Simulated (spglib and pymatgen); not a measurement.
# TmZnGe: a form to analyse

```
TmZnGe
1.0
    4.15787     0.00000     0.00000
   -2.07893     3.60082     0.00000
    0.00000     0.00000    15.45863
Tm Zn Ge
4 4 4
Direct
  0.00000   0.00000   0.75000
  0.00000   0.00000   0.25000
  0.00000   0.00000   0.50000
  0.00000   0.00000   0.00000
  0.66667   0.33333   0.64916
  0.33333   0.66667   0.35084
  0.33333   0.66667   0.14916
  0.66667   0.33333   0.85084
  0.66667   0.33333   0.11331
  0.33333   0.66667   0.88669
  0.33333   0.66667   0.61331
  0.66667   0.33333   0.38669
```

**Question.** Compute the reciprocal basis b1, b2, b3 (a_i·b_j = 2π δ_ij).

**Answer.** rows in 1/Å:
```
1.5112  0.8725  0.0000
0.0000  1.7449  0.0000
0.0000  0.0000  0.4065
```

Zone volume 1.072 Å⁻³.

**Question.** Reduce the Γ-centred 6×6×2 Monkhorst–Pack mesh by symmetry and time reversal: how many points are left?

**Answer.** 14 of 72.

Coordinates from mp-1207947 of the Materials Project (computed, not measured). Worked out with spglib and pymatgen to 0.01 Å.
